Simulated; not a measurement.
BaZrS₃ in Pm-3m

Space group Pm-3m (No. 221); a = 5.0403 Å, b = 5.0403 Å, c = 5.0403 Å, α = 90.00°, β = 90.00°, γ = 90.00°

```tsv
atom	site	symmetry	x	y	z
Ba	1a	m-3m	0.0000	0.0000	0.0000
Zr	1b	m-3m	0.5000	0.5000	0.5000
S	3c	4/mm.m	0.0000	0.5000	0.5000
```

Problem. How many optical modes are there at Γ, of which symmetry, and which show in IR and Raman spectra?

Solution. Point group m-3m, 5 atoms in the primitive cell, 15 modes. Γ = 4T1u + T2u. Acoustic: T1u. IR active: 3T1u. Raman active: none. Silent: T2u. (Labels as in phonopy's character tables, standard setting.)

Relaxed structure: PBE, not spin-polarised, no dispersion term. The cell is a decorated prototype, which may or may not be a known phase. By spglib and pymatgen, symprec 0.01 Å.
